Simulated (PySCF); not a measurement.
Gas-phase reaction: 3 GeF₄ + O₃ ⇌ 3 GeF₃ + 3 FO

Method: PySCF energies plus ideal-gas RRHO corrections (1 bar). † marks an energy on the PBE0/def2-TZVP geometry and frequencies. MP2 freezes the core. Open shells (unrestricted): GeF₃ (multiplicity 2), FO (multiplicity 2); the rest are closed-shell singlets. Spin-orbit splitting is ignored; it lowers the true energy and changes the entropy of FO. Ge: all electrons, no relativistic terms. GeF₃: computed as isolated molecules; such fragments, hydroxides, amides, oligomers or adducts are transient or little studied in the gas. MP2 isn't extrapolated to the basis-set limit. Strong static correlation: O₃.

```tsv
level	ΔH°(298 K), kJ
BLYP/def2-TZVP†	1356
HF/def2-TZVP†	…
MP2/def2-SVP†	…
MP2/def2-TZVPP†	…
PBE/def2-TZVP†	1416
PBE0/def2-SVP†	1417
```

Problem. Complete the blanks.

Solution. 
- HF/def2-TZVP†, ΔH°(298 K), kJ: 1126
- MP2/def2-SVP†, ΔH°(298 K), kJ: 1677
- MP2/def2-TZVPP†, ΔH°(298 K), kJ: 1727
